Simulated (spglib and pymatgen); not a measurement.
## Si7Ge in P-43m

Space group P-43m (No. 215); a = b = c = 5.465 Å, α = β = γ = 90.00°

```json
[
 {"atom": "Si", "site": "4e", "symmetry": ".3m", "x": "0.2526", "y": "0.2526", "z": "0.2526"},
 {"atom": "Si", "site": "3c", "symmetry": "-42.m", "x": "0.0000", "y": "0.5000", "z": "0.5000"},
 {"atom": "Ge", "site": "1a", "symmetry": "-43m", "x": "0.0000", "y": "0.0000", "z": "0.0000"}
]
```

**Question.** How many optical modes are there at Γ, of which symmetry, and which show in IR and Raman spectra?

**Answer.** Point group -43m, 8 atoms in the primitive cell, 24 modes. Γ = A1 + E + 2T1 + 5T2. Acoustic: T2. IR active: 4T2. Raman active: A1 + E + 4T2. Silent: 2T1. (Labels as in phonopy's character tables, standard setting.)

**Question.** State what symmetry allows for the dielectric, piezoelectric and elastic tensors.

**Answer.** 
| Quantity | Value |
|---|---|
| Point group | -43m |
| Centre of inversion | no |
| Chiral (Sohncke) group | no |
| Spontaneous polarisation | forbidden |
| Dielectric tensor | 1 independent; non-zero ε11, ε22, ε33 |
| Piezoelectric tensor | 1 independent; non-zero d14, d25, d36 |
| Elastic tensor | 3 independent; non-zero C11, C12, C13, C22, C23, C33, C44, C55, C66 |

(Cartesian frame: a along x, b in the xy plane; Voigt indices.)

Structure: Materials Project mp-1094056, relaxed with DFT. Analysis: spglib and pymatgen, 0.01 Å.
